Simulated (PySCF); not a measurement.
Gas-phase reaction: BH2Cl + BCl + 4 ClF → 2 BHF2 + 6 Cl

Method: PySCF energies plus ideal-gas RRHO corrections (1 bar). † marks an energy on the PBE0/def2-TZVP geometry and frequencies; other levels use their own. MP2 and CCSD(T) freeze the core. 6-31G* has spherical d functions here. Open shells (unrestricted): Cl (multiplicity 2); the rest are closed-shell singlets. Spin-orbit splitting is ignored; it lowers the true energy and changes the entropy of Cl. BH2Cl: computed as isolated molecules; such fragments, hydroxides, amides, oligomers or adducts are transient or little studied in the gas. MP2 isn't extrapolated to the basis-set limit. CCSD(T) isn't extrapolated to the basis-set limit.

```csv
level,"ΔH°(298 K), kJ"
BLYP/def2-TZVP†,?
CCSD(T)/def2-TZVPP†,?
HF/6-31G*,-1232
MP2/def2-TZVPP†,?
PBE/def2-SVP,-598
PBE/def2-TZVP†,?
r2SCAN/def2-TZVP†,-622
LDA/def2-TZVP†,-348
ωB97M-V/def2-TZVP†,-579
```

### Question
Some entries are withheld; supply them.

### Answer

- BLYP/def2-TZVP†, ΔH°(298 K), kJ: -570
- CCSD(T)/def2-TZVPP†, ΔH°(298 K), kJ: -671
- MP2/def2-TZVPP†, ΔH°(298 K), kJ: -674
- PBE/def2-TZVP†, ΔH°(298 K), kJ: -490
